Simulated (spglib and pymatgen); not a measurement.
## Sr3SmRhO6 in R-3c

Space group R-3c, hexagonal axes (No. 167); a = b = 9.9168 Å, c = 11.5600 Å, α = β = 90.00°, γ = 120.00°

```tsv
atom	site	symmetry	x	y	z
Sr	18e	.2	0.3691	0.3691	0.7500
Sm	6a	32	0.0000	0.0000	0.2500
Rh	6b	-3.	0.0000	0.0000	0.0000
O	36f	1	0.1817	0.0235	0.1099
```

**Question.** Decompose the zone-centre vibrations into irreducible representations and say which are IR or Raman active.

**Answer.** Point group -3m, 22 atoms in the primitive cell, 66 modes. Γ = 4A1g + 6A2g + 10Eg + 5A1u + 7A2u + 12Eu. Acoustic: A2u + Eu. IR active: 6A2u + 11Eu. Raman active: 4A1g + 10Eg. Silent: 6A2g + 5A1u. (Labels as in phonopy's character tables, standard setting.)

Coordinates from mp-17829 of the Materials Project (computed, not measured). Analysis: spglib and pymatgen, 0.01 Å.
